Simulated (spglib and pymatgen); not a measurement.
Space group Pmma (No. 51); a = 4.3927 Å, b = 2.6824 Å, c = 4.7722 Å, α = 90.00°, β = 90.00°, γ = 90.00°

```json
[
 {"atom": "V", "site": "2e", "symmetry": "mm2", "x": "0.2500", "y": "0.0000", "z": "0.1705"},
 {"atom": "Pt", "site": "2f", "symmetry": "mm2", "x": "0.2500", "y": "0.5000", "z": "0.6805"}
]
```

Problem. List the spots of the zero-order Laue zone for the beam along [011].

Solution. one of each Friedel pair, out to 0.97 1/Å (kinematic intensities, thin crystal, no double diffraction; above 0.5 % of the strongest):

| hkl | g (1/Å) | d (Å) | I (%) |
|---|---|---|---|
| 0 1 -1 | 0.428 | 2.338 | 22 |
| 200 | 0.455 | 2.196 | 100 |
| 1 1 -1 | 0.484 | 2.064 | 73 |
| 1 -1 1 | 0.484 | 2.064 | 73 |
| 2 1 -1 | 0.625 | 1.601 | 11 |
| 2 -1 1 | 0.625 | 1.601 | 11 |
| 3 1 -1 | 0.806 | 1.241 | 27 |
| 3 -1 1 | 0.806 | 1.241 | 27 |
| 0 2 -2 | 0.855 | 1.169 | 11 |
| 1 2 -2 | 0.885 | 1.130 | 17 |
| 1 -2 2 | 0.885 | 1.130 | 17 |
| 400 | 0.911 | 1.098 | 25 |
| 2 2 -2 | 0.969 | 1.032 | 8.2 |
| 2 -2 2 | 0.969 | 1.032 | 8.2 |

The structure is the DFT-relaxed one (GGA, GGA+U or r2SCAN) of Materials Project entry mp-1017531. Analysis: spglib and pymatgen, 0.01 Å.
